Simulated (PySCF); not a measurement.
Gas-phase reaction: 2 In2O + 2 H2O2 ⇌ 4 InH + 3 O2

Method: PySCF energies plus ideal-gas RRHO corrections (1 bar). † marks an energy on the PBE0/def2-TZVP geometry and frequencies. MP2 freezes the core. Open shells (unrestricted): O2 (multiplicity 3); the rest are closed-shell singlets. In: scalar-relativistic def2 core potential, no spin-orbit coupling. InH: computed as isolated molecules; such fragments, hydroxides, amides, oligomers or adducts are transient or little studied in the gas. MP2 isn't extrapolated to the basis-set limit.

PBE0/def2-SVP† gives ΔH°(298 K) = 968 kJ.

**Question.** What do MP2/def2-TZVPP†, MP2/def2-SVP†, ωB97M-V/def2-TZVP† give?

**Answer.** MP2/def2-TZVPP†: 1230 kJ; MP2/def2-SVP†: 1070 kJ; ωB97M-V/def2-TZVP†: 1088 kJ. For scale, ΔH°(298 K) is 968 kJ at this level, 1088 kJ at ωB97M-V/def2-TZVP†, and runs from 762 to 1865 kJ over the 18 levels computed.
